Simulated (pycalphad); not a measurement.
# Solubility of Mg in bcc Fe

Computed with pycalphad from the COST 507 light-alloy database (1999), at 1 atm. No gas phase is included, though pure Mg would boil below 1377 °C. The data set is of 1999 and partly superseded. Diffusion is slow at the low end, where real alloys seldom reach equilibrium.

Each column gives the Mg content (at.%) of the matrix in two-phase equilibrium with that one phase alone, all others suspended, so the columns of phases that are not stable there are metastable solubilities; "dissolved" means that the alloy named is a single phase.

```
T (°C)  against hcp  stable phases of Fe-15Mg (at.%)
------  -----------  -------------------------------
227          1.5e-6                        bcc + hcp
367          8.1e-5                        bcc + hcp
517          0.0013                        bcc + hcp
657          0.0086                     bcc + liquid
807           0.045                     bcc + liquid
```

Task: Fit ln x(Mg) against 1/T for the solubility against hcp (mole fractions, points under 5 at.%).

Result: The slope gives Q ≈ 82 kJ per mole of dissolved Mg, with a prefactor of about 3.8; the line misses the points by up to 9.1 %.
